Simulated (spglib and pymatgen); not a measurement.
```cif
data_Cd4Mg8
_chemical_formula_sum 'Mg8 Cd4'
_space_group_name_H-M_alt 'Cmcm'
_space_group_IT_number 63
_space_group_name_Hall '-C 2c 2'
_cell_length_a 3.20498
_cell_length_b 15.84173
_cell_length_c 5.02737
_cell_angle_alpha 90.000
_cell_angle_beta 90.000
_cell_angle_gamma 90.000
loop_
_atom_site_label
_atom_site_type_symbol
_atom_site_symmetry_multiplicity
_atom_site_Wyckoff_symbol
_atom_site_fract_x
_atom_site_fract_y
_atom_site_fract_z
_atom_site_occupancy
Mg1 Mg 4 c 0.00000 0.55701 0.25000 1
Mg2 Mg 4 c 0.00000 0.22541 0.25000 1
Cd1 Cd 4 c 0.00000 0.11197 0.75000 1
```

Describe the stacking of atomic layers parallel to (011) and the surface mesh of an ideal cut.

Surface mesh 3.205 Å × 16.620 Å, angle 90.0°, area 53.27 Å². The stacking repeats (up to a lateral shift) every 2.396 Å. Layers (atoms within 0.1 Å grouped), per mesh:

```json
[
 {"layer": "1", "height (Å)": "0.00", "atoms": "Mg", "gap to next (Å)": "0.26"},
 {"layer": "2", "height (Å)": "0.26", "atoms": "Cd", "gap to next (Å)": "0.54"},
 {"layer": "3", "height (Å)": "0.81", "atoms": "Mg", "gap to next (Å)": "0.24"},
 {"layer": "4", "height (Å)": "1.04", "atoms": "Mg", "gap to next (Å)": "0.54"},
 {"layer": "5", "height (Å)": "1.59", "atoms": "Cd", "gap to next (Å)": "0.26"},
 {"layer": "6", "height (Å)": "1.85", "atoms": "Mg", "gap to next (Å)": "0.55"}
]
```

Structure: Materials Project mp-1094909, relaxed with DFT. By spglib and pymatgen, symprec 0.01 Å.
